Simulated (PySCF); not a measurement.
Gas-phase reaction: 3 (CH₃)₃SiH ⇌ c-Si₃H₆ + 3 C₃H₈

Computed with PySCF and rigid-rotor harmonic-oscillator thermochemistry at 1 bar. † marks an energy on the PBE0/def2-TZVP geometry and frequencies; other levels use their own. 6-31G* has spherical d functions here. All species are closed-shell singlets. B3LYP is the form with VWN-RPA correlation. c-Si₃H₆: computed as isolated molecules; such fragments, hydroxides, amides, oligomers or adducts are transient or little studied in the gas. The harmonic model lacks anharmonicity and excited electronic states, which grow with temperature; levels with a mode under 35 cm⁻¹ are left out. Internal rotation in (CH₃)₃SiH, C₃H₈ is treated as a harmonic vibration of one conformer, which makes the entropy rough.

ΔH° and ΔS° at 298 K: B3LYP/def2-TZVP† 371 kJ, 119 J/K; HF/6-31G* 341 kJ, 112 J/K; M06-2X/def2-TZVP† 404 kJ, 119 J/K; PBE/def2-SVP 300 kJ, 117 J/K; PBE0/def2-SVP† 318 kJ, 119 J/K.

Q: With the heat capacities included, give log10 K (1 bar) at 1200, 1400, 1600, 1800, 2000 K from B3LYP/def2-TZVP†, HF/6-31G*, M06-2X/def2-TZVP†, PBE/def2-SVP, PBE0/def2-SVP†.

A: 
```csv
T (K),B3LYP/def2-TZVP†,HF/6-31G*,M06-2X/def2-TZVP†,PBE/def2-SVP,PBE0/def2-SVP†
1200,-11.2,-10.2,-12.6,-8.2,-8.9
1400,-9.0,-8.3,-10.3,-6.5,-7.1
1600,-7.5,-6.9,-8.5,-5.2,-5.7
1800,-6.2,-5.8,-7.2,-4.3,-4.7
2000,-5.3,-4.9,-6.1,-3.5,-3.9
```
